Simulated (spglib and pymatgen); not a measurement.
Space group Fm-3m (No. 225); a = 9.1618 Å, b = 9.1618 Å, c = 9.1618 Å, α = 90.00°, β = 90.00°, γ = 90.00°

| atom | site | symmetry | x | y | z |
|---|---|---|---|---|---|
| Cs | 8c | -43m | 0.2500 | 0.2500 | 0.2500 |
| Cr | 4a | m-3m | 0.0000 | 0.0000 | 0.0000 |
| F | 24e | 4m.m | 0.0000 | 0.0000 | 0.2045 |

Question: Generate every atomic position in the conventional cell.

Answer: 36 atoms, in fractional coordinates:

```json
[
 {"atom": "Cs", "x": "0.2500", "y": "0.2500", "z": "0.2500"},
 {"atom": "Cs", "x": "0.2500", "y": "0.2500", "z": "0.7500"},
 {"atom": "Cs", "x": "0.2500", "y": "0.7500", "z": "0.2500"},
 {"atom": "Cs", "x": "0.2500", "y": "0.7500", "z": "0.7500"},
 {"atom": "Cs", "x": "0.7500", "y": "0.2500", "z": "0.2500"},
 {"atom": "Cs", "x": "0.7500", "y": "0.2500", "z": "0.7500"},
 {"atom": "Cs", "x": "0.7500", "y": "0.7500", "z": "0.2500"},
 {"atom": "Cs", "x": "0.7500", "y": "0.7500", "z": "0.7500"},
 {"atom": "Cr", "x": "0.0000", "y": "0.0000", "z": "0.0000"},
 {"atom": "Cr", "x": "0.0000", "y": "0.5000", "z": "0.5000"},
 {"atom": "Cr", "x": "0.5000", "y": "0.0000", "z": "0.5000"},
 {"atom": "Cr", "x": "0.5000", "y": "0.5000", "z": "0.0000"},
 {"atom": "F", "x": "0.0000", "y": "0.0000", "z": "0.2045"},
 {"atom": "F", "x": "0.0000", "y": "0.0000", "z": "0.7955"},
 {"atom": "F", "x": "0.0000", "y": "0.2045", "z": "0.0000"},
 {"atom": "F", "x": "0.0000", "y": "0.2955", "z": "0.5000"},
 {"atom": "F", "x": "0.0000", "y": "0.5000", "z": "0.2955"},
 {"atom": "F", "x": "0.0000", "y": "0.5000", "z": "0.7045"},
 {"atom": "F", "x": "0.0000", "y": "0.7045", "z": "0.5000"},
 {"atom": "F", "x": "0.0000", "y": "0.7955", "z": "0.0000"},
 {"atom": "F", "x": "0.2045", "y": "0.0000", "z": "0.0000"},
 {"atom": "F", "x": "0.2045", "y": "0.5000", "z": "0.5000"},
 {"atom": "F", "x": "0.2955", "y": "0.0000", "z": "0.5000"},
 {"atom": "F", "x": "0.2955", "y": "0.5000", "z": "0.0000"},
 {"atom": "F", "x": "0.5000", "y": "0.0000", "z": "0.2955"},
 {"atom": "F", "x": "0.5000", "y": "0.0000", "z": "0.7045"},
 {"atom": "F", "x": "0.5000", "y": "0.2045", "z": "0.5000"},
 {"atom": "F", "x": "0.5000", "y": "0.2955", "z": "0.0000"},
 {"atom": "F", "x": "0.5000", "y": "0.5000", "z": "0.2045"},
 {"atom": "F", "x": "0.5000", "y": "0.5000", "z": "0.7955"},
 {"atom": "F", "x": "0.5000", "y": "0.7045", "z": "0.0000"},
 {"atom": "F", "x": "0.5000", "y": "0.7955", "z": "0.5000"},
 {"atom": "F", "x": "0.7045", "y": "0.0000", "z": "0.5000"},
 {"atom": "F", "x": "0.7045", "y": "0.5000", "z": "0.0000"},
 {"atom": "F", "x": "0.7955", "y": "0.0000", "z": "0.0000"},
 {"atom": "F", "x": "0.7955", "y": "0.5000", "z": "0.5000"}
]
```

Structure: Materials Project mp-557324, relaxed with DFT. Worked out with spglib and pymatgen to 0.01 Å.
